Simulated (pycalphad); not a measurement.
Source of the numbers: pycalphad with the COST 507 light-alloy database (1999); pressure 1 atm. The database dates from 1999; later assessments differ in places, in temperatures and in the compounds included. Kinetics are ignored, which matters at the lower temperatures.

Task: How does the equilibrium phase assembly of Mg-7.471Al (wt.%) change on cooling from 1050 K to 350 K?

Result: 
```tsv
T (K)	phases above	phases below
884.5	liquid	hcp + liquid
784.9	hcp + liquid	hcp
598.3	hcp	ALMG_GAMMA + hcp
```
Changes were sought between steps of 25 K, so a narrower field can be missed.

Database names, with the compositions (at.%) that they take in these runs: ALMG_GAMMA: Mg 59 Al 41.
